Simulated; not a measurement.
DFT, PBE, plane waves, the program's default PAW files: InHO2, atoms displaced (from the phase in space group 31, mp-504535) (H2O4In2), 8 atoms. Basis and mesh were picked for this test and aren't claimed converged.

```json
{
 "cell": "3.30, 4.59, 5.30 Å; 90, 90, 90°",
 "distance_to_the_nearest_atom": "1.04 to 2.12 Å",
 "task": "md",
 "k mesh": "4×4×4",
 "hamiltonian.xc": "pbe",
 "kind_of_files": "paw",
 "scf.occupations.method": "fermi_dirac",
 "scf.occupations.width": "0.05 eV",
 "output.forces": "true",
 "md.timestep": "1 fs",
 "md.n_steps": "12",
 "md.ensemble": "nve",
 "md.temperature": "300 K",
 "md.initial_velocities": "maxwell_boltzmann",
 "md.seed": "7",
 "binding of workers (--pin)": "off",
 "k-point pools (--kpoint-pools)": "1",
 "memory maximum (--max-ram)": "8GiB",
 "accuracy": "medium (default)",
 "basis.precision": "auto (default)",
 "basis.xc_grid": "2 (default)",
 "scf.mixing.preconditioner": "auto (default)",
 "scf.convergence.dr2_threshold": "8e-09 (default)",
 "scf.lower_state_search": "light (default)",
 "k-points after symmetry": "36",
 "bands_at_the_start": "34",
 "electrons": "52",
 "plane waves at Γ": "1565",
 "cutoff (eV)": "420",
 "FFT grid": "24×32×36",
 "symmetry_operations": "1"
}
```

One run each.

All on 4 threads. Base settings, kept where nothing else is said: scf.eigensolver.kind = auto (default), scf.mixing.algorithm = auto (default) (md.density_extrapolation not set). The settings tried:
- the base settings
- md.density_extrapolation = none
- md.density_extrapolation = second_order
- scf.mixing.algorithm = anderson
- scf.eigensolver.kind = davidson
- scf.mixing.algorithm = broyden
- md.density_extrapolation = transplant

Problem. Which settings need the fewest SCF iterations (all cycles of the run, searches included), which the most, and do any fail to converge?

Solution. Fewest SCF iterations (all cycles of the run, searches included): md.density_extrapolation = second_order (54). Most among those that reach the base run's result: md.density_extrapolation = none (111). All converged.

```
setting                                  SCF iterations (all cycles of the run, searches included)  applications of H to a band        end
---------------------------------------  ---------------------------------------------------------  ---------------------------  ---------
md.density_extrapolation = second_order                                                         54                       182500  converged
scf.mixing.algorithm = broyden                                                                  71                       211807  converged
scf.mixing.algorithm = anderson                                                                 72                       213608  converged
the base settings                                                                               75                       218468  converged
md.density_extrapolation = transplant                                                           79                       238313  converged
scf.eigensolver.kind = davidson                                                                 79                       297021  converged
md.density_extrapolation = none                                                                111                       286257  converged
```

An iteration's cost differs between solvers, so these counts don't give the time.

Keys are those of the program.
